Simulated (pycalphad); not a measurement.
Source of the numbers: pycalphad with the COST 507 light-alloy database (1999); pressure 1 atm. The database dates from 1999; later assessments differ in places, in temperatures and in the compounds included. Phase fractions are per mole of atoms.

Question: Give the equilibrium state of Al-15.57Sn (at.%) at 700 K.

Answer: fcc, fraction 0.818, with 0.07 Sn at.%; liquid, fraction 0.182, with 85.3 Sn at.%.

Question: Give the equilibrium state of Al-15.57Sn (at.%) at 460 K.

Answer: 
```
T = 460.00 K, P = 101325 Pa, N = 1 mol of atoms
G = -15619 J/mol, H = 4221 J/mol, S = 43.13 J/(mol K)  (SER reference)
chemical potentials (J/mol): Al -13961, Sn -24613
phase             fraction      x(Al)      x(Sn)
FCC_A1              0.8434     1.0000   1.29e-05
BCT_A5              0.1566     0.0058     0.9942
```

FCC_A1 is fcc; BCT_A5 is bct (Sn).
